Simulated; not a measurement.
Consider GaP (zincblende (110) film, 7 layers).

The cell holds 14 atoms: 7 Ga and 7 P. Cell: a = 3.854 Å, b = 5.450 Å, c = 46.700 Å, α = 90.0°, β = 90.0°, γ = 90.0°. It derives from GaP. Vacuum lies along c.

```xyz
14
Lattice="3.8541 0.0000 0.0000 0.0000 5.4505 0.0000 0.0000 0.0000 46.7000" Properties=species:S:1:pos:R:3
Ga    0.0000    0.3129   18.0969
P     1.9270    1.4265   17.4830
Ga    1.9270    2.6441   19.4946
P     0.0000    3.9897   19.5690
Ga    0.0000   -0.0584   21.4704
P     1.9270    1.2998   21.4401
Ga    1.9270    2.6545   23.3500
P     0.0000    4.0062   23.3500
Ga    0.0000   -0.0584   25.2296
P     1.9270    1.2998   25.2599
Ga    1.9270    2.6441   27.2054
P     0.0000    3.9897   27.1310
Ga    0.0000    0.3129   28.6031
P     1.9270    1.4265   29.2170
```

The structure was relaxed with LDA (ions only). The runs that relaxed it are not among those shown. PAW set soft_2, made with PBE.

Gaps computed with an electronic-structure code without a self-energy: LDA 0.86 eV, LDA+SOC 0.85 eV and HSE06 1.62 eV.

Q: Estimate the G0W0@LDA gap with 6×4×1 mesh, 1035 empty bands, screening to 60 eV, default PAW files.

About 1.56 eV: on its mesh the run moves the gap from 0.86 eV by +0.71 eV. Among the scalar-relativistic levels given, HSE06 is nearest (+0.06 eV). Bands and cutoff are finite, so the gap is not at the basis limit. The miss can reach some tenths of an eV and take either sign; the mesh is an error of its own. In a film the band edges may be surface states, so its gap need not approach the bulk's. At these cutoffs the gaps of films stand short of the band limit, often by tenths of an eV, while the trend with thickness is less touched. The mesh in the plane is coarse for a sheet; gap and any exciton binding can still move on denser ones. The many-body steps are scalar-relativistic: spin-orbit coupling is not in them.

Wall times in the study that this comes from, which may hold more runs than are used here (GaP, 14 atoms, k-mesh 6×4×1, cutoff 420 eV), all on 1 × NVIDIA H100 80GB HBM3 (shared by up to 3 runs) with 3 threads of AMD EPYC 7R13 (Zen 3), shared host:

| run | level | empty bands | screening cutoff | frequencies | wall time |
| --- | --- | --- | --- | --- | --- |
| SCF and bands | LDA | – | – | – | 10 s |
| G0W0 | LDA | 1035 | 60 eV | contour deformation | 1.9 min |
| SCF and bands | HSE06 | – | – | – | 85 s |
| SCF and bands | LDA, spin-orbit | – | – | – | 9.6 s |

[Paths, hosts, dates, memory and timing lines, banners, echoed tables and standing remarks are left out of the program output.]

[Logs are printed without paths, hosts, clocks, repeated set-up lines and the standing remarks that a program may print on its own settings, such as how far it seeks lower states.]

[Runs of the session that timed out or met a known fault of the program may be left out.]

[Cells called generated may have been cut or substituted from an entry of the Crystallography Open Database or the Materials Project.]

[Hosts, paths, dates, database ids (printed as entryN), source tags and the programs' standing remarks are cut or masked in the printed files.]
